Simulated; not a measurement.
The program is run on a (001) slab of Co (cut from a parent of space group no. 194; 4 atoms in the cell), and the run fails. The aim is a self-consistent single point with DFT, PBE, plane waves, default PAW files.

Cell that was meant: a = 2.4720 Å, b = 2.4720 Å, c = 16.0317 Å, α = 90.00°, β = 90.00°, γ = 120.00°.

Part of the input:

```yaml
crystal:
  lattice:
    - [1.308126, 0.000000, 0.000000]
    - [-0.654063, 1.132871, 0.000000]
    - [0.000000, 0.000000, 8.483610]
  atoms:
    - { symbol: Co, position: [0.300015, 0.644762, 0.312147], spin: 3.0 }
    - { symbol: Co, position: [0.659098, 0.333436, 0.438356], spin: 3.0 }
```

Output, abridged:

```
SCF iter   1: F=—  HF=-19014.144501 eV  |F-HF|=—  |Δ(HF+E_count)|=         —  Δρ=1.66e0 (↑7.40e-1 ↓1.66e0)  dr2=2.48e2  dr2_m=7.87e1  M=0.505 μB ∫|m|=0.505 μB  β_m=0.31  ethr=3.10e-3  p=0.001 e·Å  D=1.40e-2 V/Å  ΔV_dip=-0.12 eV  dr2_dipole=2.93e0  [...]
Mixer restart at iter 1: flushing history
all-band conjugate gradients solve this SCF's bands
   [... lines left out ...]
Error: refused after 34 iterations: one_centre_occupation = 2.47e0 (threshold 2.00e0); read on the Co atom at site 2 (counted from 0), in its partial waves of l = 1. The loop had accepted its state. The figure is how many electrons the atom's PAW partial-wave expansion lays in one spin orbital inside its sphere. Of a state that the partial waves describe, at an atom whose sphere does not reach far into another's, it is at most what a level can hold: about one, and more with the corrected tetrahedra; the threshold leaves room over one. Most likely the run has filled a ghost state, a level that the dataset's projectors bind and the atom lacks (a dataset that is sound under one [...]
```

**Question.** What is wrong, and how is it fixed?

**Answer.** The fault is this: lattice multiplied by the bohr radius once too often. Bohr and ångström differ by a factor of 1.89; the cell that the program reads is then far too large or far too small. To fix it, give the lengths in the unit that the key or card expects. The run ended without a result after 34 iterations.

An input that runs soundly differs in these lines (not the only fix; some lines may just follow from the change or write a value another way):
```diff
-    - [1.308126, 0.000000, 0.000000]
-    - [-0.654063, 1.132871, 0.000000]
-    - [0.000000, 0.000000, 8.483610]
+    - [2.472000, 0.000000, 0.000000]
+    - [-1.236000, 2.140815, 0.000000]
+    - [0.000000, 0.000000, 16.031700]
```

With that input, the run converged in 17 iterations: free energy E − TS (on the zero of these files) -20503.1492 eV; Fermi level (on the code's own zero) 7.27 eV; largest force (vector length) 0.658 eV/Å; size of the cell's spin moment 7.03 μB (DFT, PBE, plane waves, default PAW files).

On the sound input: the starting cell comes from a database of computed structures (which also holds hypothetical and non-ambient phases and stackings), without a prior relaxation at this level. The slab is cut from that crystal, and its faces are unrelaxed. Its atoms were displaced at random. The magnetic order is the one reached from the typed start; others were not searched systematically.

These are the values that this program gave, and no reference: magnetic slabs can end in a higher state.
